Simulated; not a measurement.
Input (HF/6-31G*):

Input for the program:
```yaml
crystal:
  periodic: [false, false, false]
  atoms:
    - {symbol: Be, position_ang: [-1.11214504, -0.65600910, 0.00477880]}
    - {symbol: Be, position_ang: [1.12406729, -0.63469559, 0.02952332]}
    - {symbol: Be, position_ang: [-0.01192224, 1.29070469, -0.03430212]}
basis:
  gaussian:
    orbitals: 6-31G*
hamiltonian:
  xc: {name: HF}
phonons: {temperatures: {t_min: 298.15, t_max: 298.15, t_step: 100}}
```

Output:

```
Functional definition: HF
integrals: 0.01 GiB planned
489 factors; integrals over basis functions are off by at most 6.6e-5 eV
mean field: 0.06 GiB planned
mean field evaluation 1: about -1188.4624 eV, gradient 6.5e0 eV
mean field evaluation 2: about -1188.4658 eV, gradient 6.5e0 eV
mean field evaluation 4: about -1189.1072 eV, gradient 1.7e0 eV
mean field evaluation 8: about -1189.2252 eV, gradient 9.2e-4 eV
mean field -1189.22522551 eV, -43.7032209518 hartree, gradient 1.4e-5 eV, S^2 0.000000; 0 other end points of the search recorded, 0 dependent functions left out
the calculation of the forces begins
reference -1189.22522551 eV, -43.7032209518 hartree; 6, 6 occupied and 39, 39 virtual orbitals, 489 factors
these checks for a lower state are left out or cut short: stability, starts, cluster_reference, orbital_swaps, neighbouring_geometries, increment
integrals: 0.01 GiB planned
489 factors; integrals over basis functions are off by at most 6.6e-5 eV
mean field: 0.06 GiB planned
mean field evaluation 16: about -1189.2252 eV, gradient 3.7e-5 eV
mean field -1189.22521937 eV, -43.7032207260 hartree, gradient 2.3e-6 eV, S^2 0.000000; 0 other end points of the search recorded, 0 dependent functions left out
the calculation of the forces begins
reference -1189.22521937 eV, -43.7032207260 hartree; 6, 6 occupied and 39, 39 virtual orbitals, 489 factors
these checks for a lower state are left out or cut short: stability, starts, cluster_reference, orbital_swaps, neighbouring_geometries, increment
integrals: 0.01 GiB planned
489 factors; integrals over basis functions are off by at most 6.6e-5 eV
mean field: 0.06 GiB planned
mean field -1189.22521879 eV, -43.7032207048 hartree, gradient 2.2e-6 eV, S^2 0.000000; 0 other end points of the search recorded, 0 dependent functions left out
the calculation of the forces begins
reference -1189.22521879 eV, -43.7032207048 hartree; 6, 6 occupied and 39, 39 virtual orbitals, 489 factors
these checks for a lower state are left out or cut short: stability, starts, cluster_reference, orbital_swaps, neighbouring_geometries, increment
integrals: 0.01 GiB planned
489 factors; integrals over basis functions are off by at most 6.7e-5 eV
mean field: 0.06 GiB planned
mean field evaluation 32: about -1189.2252 eV, gradient 2.4e-6 eV
mean field -1189.22521757 eV, -43.7032206599 hartree, gradient 2.4e-6 eV, S^2 0.000000; 0 other end points of the search recorded, 0 dependent functions left out
the calculation of the forces begins
reference -1189.22521757 eV, -43.7032206599 hartree; 6, 6 occupied and 39, 39 virtual orbitals, 489 factors
these checks for a lower state are left out or cut short: stability, starts, cluster_reference, orbital_swaps, neighbouring_geometries, increment
integrals: 0.01 GiB planned
489 factors; integrals over basis functions are off by at most 6.5e-5 eV
mean field: 0.06 GiB planned
mean field -1189.22521710 eV, -43.7032206427 hartree, gradient 2.5e-6 eV, S^2 0.000000; 0 other end points of the search recorded, 0 dependent functions left out
the calculation of the forces begins
reference -1189.22521710 eV, -43.7032206427 hartree; 6, 6 occupied and 39, 39 virtual orbitals, 489 factors
these checks for a lower state are left out or cut short: stability, starts, cluster_reference, orbital_swaps, neighbouring_geometries, increment
integrals: 0.01 GiB planned
489 factors; integrals over basis functions are off by at most 6.6e-5 eV
mean field: 0.06 GiB planned
mean field -1189.22521964 eV, -43.7032207359 hartree, gradient 2.0e-6 eV, S^2 0.000000; 0 other end points of the search recorded, 0 dependent functions left out
the calculation of the forces begins
reference -1189.22521964 eV, -43.7032207359 hartree; 6, 6 occupied and 39, 39 virtual orbitals, 489 factors
these checks for a lower state are left out or cut short: stability, starts, cluster_reference, orbital_swaps, neighbouring_geometries, increment
integrals: 0.01 GiB planned
489 factors; integrals over basis functions are off by at most 6.6e-5 eV
mean field: 0.06 GiB planned
mean field -1189.22522027 eV, -43.7032207590 hartree, gradient 2.3e-6 eV, S^2 0.000000; 0 other end points of the search recorded, 0 dependent functions left out
the calculation of the forces begins
reference -1189.22522027 eV, -43.7032207590 hartree; 6, 6 occupied and 39, 39 virtual orbitals, 489 factors
Total energy: -1189.22522551 eV, -43.7032209518 hartree
Atom 0 at    -1.112145    -0.656009     0.004779 Å, force     0.000182     0.000107    -0.000001 eV/Å
Atom 1 at     1.124067    -0.634696     0.029523 Å, force    -0.000184     0.000104    -0.000005 eV/Å
Atom 2 at    -0.011922     1.290705    -0.034302 Å, force     0.000002    -0.000211     0.000006 eV/Å
Dipole moment:     0.000000     0.000000    -0.000000 e Å
Vibrations: 406.57 443.69 443.69 cm⁻¹, zero-point energy 0.080214 eV
```

The blocks after the first are displaced geometries, from whose forces the wavenumbers follow.
